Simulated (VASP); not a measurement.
**A VASP study of MgZnTe2 (revTPSS + D4): structure first, properties next**

Wanted: the relaxed cell of MgZnTe2 and its properties. The steps: rough relaxation of the start cell, relaxing cell and atoms (revTPSS + D4), density, ELF and potential (revTPSS + D4), band structure (revTPSS + D4) and density of states (revTPSS + D4). The cell is invented: it takes the structure of COD entry 9008673, MgSe (space group 225 there), with some of its atoms replaced by other elements, volume scaled by an estimate. It may not be a known or stable phase. The atoms of the start are displaced at random from the sites of a R-3m cell.

Program: VASP 6.6.1. Level of theory: revTPSS with D4; plane waves and PAW (Te, Zn, Mg); invented cell. Results are calculated unless marked as measured.

## (1) The starting structure

Before any relaxation, the start is as follows. It takes space group P1 (No. 1, triclinic). Conventional cell: a = 4.073 Å, b = 4.073 Å, c = 7.055 Å, α = 73.22°, β = 73.22°, γ = 60.00°. Te has 3 Zn at 2.87 to 2.90 Å and 3 Mg at 2.88 to 2.94 Å nearest. Te has 3 Zn at 2.84 to 2.88 Å and 3 Mg at 2.88 Å nearest. Zn has 6 Te at 2.84 to 2.90 Å nearest. Mg has 6 Te at 2.88 to 2.94 Å nearest. It derives from MgSe. it takes the structure of COD entry 9008673, MgSe (space group 225 there), with some of its atoms replaced by other elements, volume scaled by an estimate. Farther neighbours and most contacts between anions are not listed.

## (2) Rough relaxation of the start cell

The start is only an estimate, so a cheap relaxation brings it near a minimum before any careful run. A dispersion term adds the long-range attraction that semilocal functionals lack. D4 lets the coefficients depend on atomic charges too.

Input file INCAR:

```
SYSTEM = MgZnTe2
PREC = Normal
ENCUT = 400
EDIFF = 1E-05
NELM = 60
ISMEAR = -1
SIGMA = 0.05
LREAL = .FALSE.
ALGO = Normal
METAGGA = RTPSS
IVDW = 13
VDW_S6 = 1
VDW_S8 = 1.53089454
VDW_A1 = 0.44880597
VDW_A2 = 4.64042317
LASPH = .TRUE.
NBANDS = 19
LORBIT = 11
LWAVE = .FALSE.
LCHARG = .FALSE.
KPAR = 2
IBRION = 2
NSW = 40
ISIF = 3
EDIFFG = -0.04
```

Input file POSCAR:

```
MgZnTe2
1.0
    2.0365640000      1.1758110000      6.6513910000
   -2.0365640000      1.1758110000      6.6513910000
    0.0000000000     -2.3516220000      6.6513910000
Te Zn Mg
2 1 1
Direct
    0.7553560000      0.7387910000      0.7547650000
    0.2485390000      0.2528760000      0.2514020000
    0.0001050000     -0.0061910000      0.0050920000
    0.4989420000      0.5034690000      0.5012470000
```

Input file KPOINTS:

```
Automatic mesh
0
Gamma
5 5 5
0 0 0
```

Potentials, in the order of the species: Te, Zn and Mg (PBE family, release 64).

Started as:

```bash
> mpirun -np 2 vasp_std
```

What it wrote:

```text
[banner, memory and clock lines left out]
running    2 mpi-ranks, on    1 nodes
 distrk:  each k-point on    1 cores,    2 groups
 distr:  one band on    1 cores,    1 groups

 POSCAR found type information on POSCAR TeZnMg
 POSCAR found :  3 types and       4 ions
|                                                                             |
|               ----> ADVICE to this user running VASP <----                  |
|                                                                             |
|     You enforced a specific xc type in the INCAR file but a different       |
|     [... a line on the potential file left out ...]
|     I HOPE YOU KNOW WHAT YOU ARE DOING!                                     |
|                                                                             |

 LDA part: xc-table for (None), standard interpolation
 POSCAR, INCAR and KPOINTS ok, starting setup
 FFT: planning ... GRIDC
 FFT: planning ... GRID_SOFT
 FFT: planning ... GRID
 WAVECAR not read
 entering main loop
       N       E                     dE             d eps       ncg     rms          rms(c)
DAV:   1     0.165205370162E+03    0.16521E+03   -0.10379E+04  2394   0.119E+03
DAV:   2     0.406956411094E+02   -0.12451E+03   -0.12066E+03  2609   0.269E+02
DAV:   3     0.298949441711E+02   -0.10801E+02   -0.10544E+02  3063   0.878E+01
DAV:   4     0.296346434576E+02   -0.26030E+00   -0.25625E+00  2939   0.122E+01
DAV:   5     0.296286548813E+02   -0.59886E-02   -0.59876E-02  3269   0.192E+00    0.692E+00
DAV:   6     0.316153307969E+02    0.19867E+01   -0.11920E+01  2415   0.513E+01    0.390E+00
DAV:   7     0.316696060307E+02    0.54275E-01   -0.86365E-01  2797   0.748E+00    0.262E+00
DAV:   8     0.316631511119E+02   -0.64549E-02   -0.19162E-01  2716   0.318E+00    0.128E+00
DAV:   9     0.316650602288E+02    0.19091E-02   -0.15472E-02  2616   0.999E-01    0.623E-01
DAV:  10     0.316647074011E+02   -0.35283E-03   -0.24886E-02  2888   0.122E+00    0.213E-01
DAV:  11     0.316666599003E+02    0.19525E-02   -0.59756E-03  2871   0.751E-01    0.623E-02
DAV:  12     0.316666006094E+02   -0.59291E-04   -0.32413E-04  2695   0.112E-01    0.331E-02
DAV:  13     0.316665964948E+02   -0.41145E-05   -0.19030E-05  2298   0.472E-02
   1 F= 0.29988284E+02 E0= 0.29995747E+02  d E =0.299883E+02
 curvature:   0.00 expect dE= 0.000E+00 dE for cont linesearch  0.000E+00
 trial: gam= 0.00000 g(F)=  0.230E-01 g(S)=  0.335E-01 ort = 0.000E+00 (trialstep = 0.100E+01)
 search vector abs. value=  0.564E-01
 bond charge predicted
       N       E                     dE             d eps       ncg     rms          rms(c)
DAV:   1     0.314782329648E+02   -0.18837E+00   -0.39408E+00  3122   0.265E+01    0.346E+00
DAV:   2     0.316531714438E+02    0.17494E+00   -0.75035E-01  3101   0.211E+01    0.129E+00
DAV:   3     0.316821116403E+02    0.28940E-01   -0.47964E-02  2556   0.203E+00    0.615E-01
DAV:   4     0.316890881622E+02    0.69765E-02   -0.93424E-03  2726   0.789E-01    0.275E-01
DAV:   5     0.316897474380E+02    0.65928E-03   -0.61871E-04  3431   0.321E-01    0.159E-01
DAV:   6     0.316899068127E+02    0.15937E-03   -0.23718E-04  2939   0.173E-01    0.323E-02
DAV:   7     0.316899023133E+02   -0.44995E-05   -0.19000E-05  1803   0.541E-02
   2 F= 0.29956315E+02 E0= 0.29963500E+02  d E =-.319687E-01
[...]
3 F= 0.29955991E+02 E0= 0.29963138E+02  d E =-.322926E-01
[...]
4 F= 0.29944690E+02 E0= 0.29951776E+02  d E =-.113013E-01
[...]
5 F= 0.29942699E+02 E0= 0.29949741E+02  d E =-.132928E-01
 curvature:  -1.07 expect dE=-0.793E-03 dE for cont linesearch -0.791E-06
 trial: gam=-0.03032 g(F)=  0.137E-03 g(S)=  0.601E-03 ort = 0.126E-03 (trialstep = 0.115E+01)
 search vector abs. value=  0.750E-03
 bond charge predicted
       N       E                     dE             d eps       ncg     rms          rms(c)
DAV:   1     0.316592714672E+02   -0.78321E-02   -0.60138E-02  3130   0.282E+00    0.349E-01
DAV:   2     0.316611204980E+02    0.18490E-02   -0.67102E-03  3035   0.155E+00    0.153E-01
DAV:   3     0.316615443512E+02    0.42385E-03   -0.47215E-04  2719   0.184E-01    0.682E-02
DAV:   4     0.316616436980E+02    0.99347E-04   -0.10818E-04  2800   0.100E-01    0.253E-02
DAV:   5     0.316616520104E+02    0.83123E-05   -0.15764E-05  1697   0.394E-02
   6 F= 0.29942228E+02 E0= 0.29949242E+02  d E =-.470223E-03
 trial-energy change:   -0.000470  1 .order   -0.000427   -0.000844   -0.000011
 step:   1.1616(harm=  1.1652)  dis= 0.00159  next Energy=    29.942228 (dE=-0.470E-03)
 reached required accuracy - stopping structural energy minimisation
```

Run time: 6.3 min. Hardware: 2 MPI ranks of Intel Xeon Platinum 8488C (Sapphire Rapids), shared host; peak memory 0.56 GiB.

Lines that name or quote the potential files are left out of all logs, and their timing lines are given in words.

From OUTCAR (step 2):

```text
ion  position               nearest neighbor table
   1  0.755  0.739  0.755-   3 2.87   4 2.88   3 2.88   4 2.88   3 2.90   4 2.94
   2  0.249  0.253  0.251-   3 2.84   3 2.87   4 2.88   4 2.88   4 2.88   3 2.88
   3  0.000  0.994  0.005-   2 2.84   1 2.87   2 2.87   1 2.88   2 2.88   1 2.90
   4  0.499  0.503  0.501-   1 2.88   2 2.88   2 2.88   2 2.88   1 2.88   1 2.94

  LATTYP: Found a trigonal (rhomboedric) cell.
 ALAT       =     7.0548654607
 COS(alpha) =     0.8333333266

 Subroutine GETGRP returns: Found  1 space group operations
 (whereof  1 operations were pure point group operations)

The static configuration has the point symmetry C_1 .

 Found     63 irreducible k-points:

   k-points           NKPTS =     63   k-points in BZ     NKDIM =     63   number of bands    NBANDS=     19

   dimension x,y,z NGX =    36 NGY =   36 NGZ =   36
   dimension x,y,z NGXF=    72 NGYF=   72 NGZF=   72

   ENCUT  =  400.0 eV  29.40 Ry    5.42 a.u.  11.50 11.50 11.50*2*pi/ulx,y,z

   NELECT =      26.0000    total number of electrons

 k-points in reciprocal lattice and weights: Automatic mesh
   0.00000000  0.00000000  0.00000000       0.008
   0.20000000  0.00000000  0.00000000       0.016
   0.00000000  0.20000000  0.00000000       0.016
   0.00000000  0.00000000  0.20000000       0.016
   0.40000000  0.00000000  0.00000000       0.016
   0.00000000  0.40000000  0.00000000       0.016
   0.00000000  0.00000000  0.40000000       0.016
   0.20000000  0.20000000  0.00000000       0.016
  -0.20000000 -0.00000000 -0.20000000       0.016
[...]
0.40000000 -0.40000000  0.40000000       0.016
   0.40000000  0.40000000 -0.40000000       0.016

 average (electrostatic) potential at core
       1 -89.3371       2 -89.3429       3 -35.7296       4 -37.4991

 E-fermi :   5.4694

 k-point     1 :       0.0000    0.0000    0.0000
  band No.  band energies     occupation
    ...
      9       5.1179      1.99823
     10       5.1741      1.99457
     11       5.2731      1.96132
     12       5.3428      1.85294
     13       5.3528      1.82321
     14       7.5412      0.00000
     15       8.6336      0.00000
     16       9.5732      0.00000
     17       9.6905      0.00000
     18      11.3208      0.00000
    ...

 k-point     2 :       0.2000    0.0000    0.0000
  band No.  band energies     occupation
    ...
      9       2.7900      2.00000
     10       3.2877      2.00000
     11       4.4459      2.00000
     12       4.9477      1.99994
     13       5.0053      1.99981
     14       7.7058      0.00000
     15       9.4263      0.00000
     16      10.5164      0.00000
     17      10.7768      0.00000
     18      10.8857      0.00000
    ...

 k-point     3 :       0.0000    0.2000    0.0000
  band No.  band energies     occupation
    ...
      9       2.7604      2.00000
     10       3.3110      2.00000
     11       4.4152      2.00000
     12       4.9183      1.99997
     13       5.0163      1.99977
     14       7.6880      0.00000
     15       9.4449      0.00000
     16      10.5650      0.00000
     17      10.7647      0.00000
     18      10.8678      0.00000
    ...

  DFT-D4 for vdW energy calculation

  Edisp (eV):   -1.71942

  Total      -0.11258    -0.11841    -0.01671    -0.00338     0.00489    -0.01784
  in kB      -1.93739    -2.03766    -0.28757    -0.05822     0.08414    -0.30705
  external pressure =       -1.42 kB  Pullay stress =        0.00 kB

  energy-cutoff  :      400.00
  volume of cell :       93.10
      direct lattice vectors                 reciprocal lattice vectors
     2.027489323  1.165517777  6.619203744     0.247852317  0.142406938  0.050082196
    -1.999142210  1.153892641  6.612523833    -0.248846241  0.143838809  0.050895307
     0.004104171 -2.334799966  6.618609303     0.000742862 -0.286126284  0.050153937

 POSITION                                       TOTAL-FORCE (eV/Angst)
 -----------------------------------------------------------------------------------
      0.05486     -0.02904     14.82278         0.004072     -0.005653     -0.003776
     -0.00582     -0.00367      5.04254        -0.014920      0.003911      0.003823
     -1.98935      1.13837      6.61752        -0.008812      0.013515      0.010726
      0.01795     -0.01338      9.93433         0.019660     -0.011773     -0.010773
 -----------------------------------------------------------------------------------
    total drift:                                0.000295     -0.000283     -0.003619

  FREE ENERGIE OF THE ION-ELECTRON SYSTEM (eV)
  ---------------------------------------------------
  free  energy   TOTEN  =        29.9422282956 eV

  energy  without entropy=       29.9562552739  energy(sigma->0) =       29.94924178

 reached required accuracy - stopping structural energy minimisation

 total charge
# of ion       s       p       d       tot
------------------------------------------
    1        1.346   2.111   0.027   3.484
    2        1.346   2.112   0.027   3.485
    3        0.506   0.359   9.817  10.682
    4        0.161   0.122   0.028   0.312
--------------------------------------------------
tot          3.359   4.704   9.900  17.964

[... 3 further parts left out ...]
```

The k-mesh is coarse for a metal. This relaxation is a rough one on cheap settings, only to bring the start near its minimum. The PAW data sets were made with PBE, which is usual practice but a small mismatch for other functionals.

Relaxation path:

```tsv
step	energy less that of the first step (eV)	largest force (eV/Å)	pressure (GPa)	volume (Å³)
1	0.0000	0.4893	-1.60	95.57
2	-0.0320	0.3211	0.47	92.31
3	-0.0323	0.2994	0.81	91.96
4	-0.0436	0.1068	0.30	92.48
5	-0.0456	0.0331	0.14	92.81
6	-0.0461	0.0253	-0.14	93.10
```

```tsv
cell as run	before	after	change
a (Å)	7.055	7.020	-0.5 %
b (Å)	7.055	7.004	-0.7 %
c (Å)	7.055	7.018	-0.5 %
α (°)	33.56	33.34	-0.6 %
β (°)	33.56	33.48	-0.2 %
γ (°)	33.56	33.37	-0.6 %
volume (Å³/atom)	23.89	23.28	-2.6 %
```

The atoms that moved most (Å, as changes of fractional coordinates times the final cell):

```tsv
atom	dx	dy	dz	length
Te2	-0.005	0.002	0.061	0.062
Te1	-0.003	0.000	-0.058	0.058
Mg4	0.011	-0.006	-0.015	0.019
Zn3	-0.003	0.003	0.012	0.012
```

The relaxed structure:

```
Te Zn Mg
1.0
     2.02749    1.16552    6.61920
    -1.99914    1.15389    6.61252
     0.00410   -2.33480    6.61861
Te Zn Mg
2 1 1
Direct
  0.75182 0.73658 0.75177
  0.25058 0.25756 0.25395
  0.00047 0.99558 0.00470
  0.50008 0.49922 0.50209
```

Numbers from this step:

| Quantity | Value |
| --- | --- |
| electrons | 26 |
| bands | 19 |
| irreducible k-points | 63 |
| symmetry operations | 1 |
| free energy (TOTEN) | 29.94 eV |
| energy at zero smearing | 29.95 eV |
| Fermi energy | 5.469 eV |
| pressure | -0.1421 GPa |
| metallic | yes |
| SCF cycles over all ionic steps | 42 |

It ends with a largest force of 0.025 eV/Å and a pressure of -0.14 GPa.

(Continued in part 2 of 4.)

[Lines on the potential files, build, host, timing and source positions are cut from VASP's logs without a mark.]

[Logs are printed without paths, hosts, clocks, repeated set-up lines and the standing remarks that a program may print on its own settings, such as how far it seeks lower states.]

[Hosts, paths, dates, database ids (printed as entryN), source tags and the programs' standing remarks are cut or masked in the printed files.]

[A measured line is paired with the nearest computed mode of its activity, which favours agreement.]

[In band tables of VASP the shares of atoms and orbitals are scaled to a sum of 1 inside the atoms' spheres.]
